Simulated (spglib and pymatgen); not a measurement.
Simulated powder pattern, Fe Kα, λ = 1.93735 Å (kinematic, ideal powder, no thermal factors, no anomalous dispersion; the 14 strongest lines at most, above 1 %, up to 2θ = 90°):

```tsv
2θ (°)	I/Imax (%)
18.60	8.0
21.51	32
30.61	100
36.06	5.6
37.72	61
43.84	56
49.33	19
54.41	45
63.73	38
68.10	10
72.34	21
76.49	24
80.56	13
88.59	27
```

To which candidate does the pattern belong?
(A) Cs2LiTlCl6, Fm-3m (No. 225), a = b = c = 10.6021 Å, α = β = γ = 90.00°
(B) Rb2LiTlCl6, Fm-3m (No. 225), a = b = c = 10.4536 Å, α = β = γ = 90.00°
(C) LiY(TlCl3)2, Fm-3m (No. 225), a = b = c = 10.3802 Å, α = β = γ = 90.00°

C, LiY(TlCl3)2, Fm-3m (No. 225), a = b = c = 10.3802 Å, α = β = γ = 90.00°

Other candidates: Rb2LiTlCl6, DFT-relaxed, Materials Project mp-989579; Cs2LiTlCl6, DFT-relaxed, Materials Project mp-1112999.

Coordinates from mp-1139958 of the Materials Project (computed, not measured). Analysis: spglib and pymatgen, 0.01 Å.
